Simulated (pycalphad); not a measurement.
# Solubility of Zr in fcc Al

Computed with pycalphad from the COST 507 light-alloy database (1999), at 1 atm. These are 1990s assessments: newer ones move some temperatures and phases. Kinetics are ignored, which matters at the lower temperatures.

Each column gives the Zr content (at.%) of the matrix in two-phase equilibrium with that one phase alone, all others suspended, so the columns of phases that are not stable there are metastable solubilities; "dissolved" means that the alloy named is a single phase.

| T (°C) | against AL3ZR | against AL2ZR | against AL3ZR2 | stable phases of Al-15Zr (at.%) |
|---|---|---|---|---|
| 227 | 0.00017 | 0.046 | 2.1 | AL3ZR + fcc |
| 277 | 0.00057 | 0.089 | 2.6 | AL3ZR + fcc |
| 327 | 0.0016 | 0.15 | 3.0 | AL3ZR + fcc |
| 367 | 0.0031 | 0.22 | 3.3 | AL3ZR + fcc |
| 417 | 0.0066 | 0.32 | 3.8 | AL3ZR + fcc |
| 467 | 0.013 | 0.46 | 4.2 | AL3ZR + fcc |
| 507 | 0.020 | 0.58 | 4.6 | AL3ZR + fcc |
| 557 | 0.033 | 0.75 | 5.0 | AL3ZR + fcc |
| 607 | 0.052 | 0.95 | 5.5 | AL3ZR + fcc |

Question: Fit ln x(Zr) against 1/T for the solubility against AL3ZR (mole fractions, points under 5 at.%).

Answer: The slope gives Q ≈ 55 kJ per mole of dissolved Zr, with a prefactor of about 0.97; the line misses the points by up to 0.16 %.

Database names, with the compositions (at.%) that they take in these runs: AL3ZR: Al 75 Zr 25; AL2ZR: Al 67 Zr 33; AL3ZR2: Al 60 Zr 40.
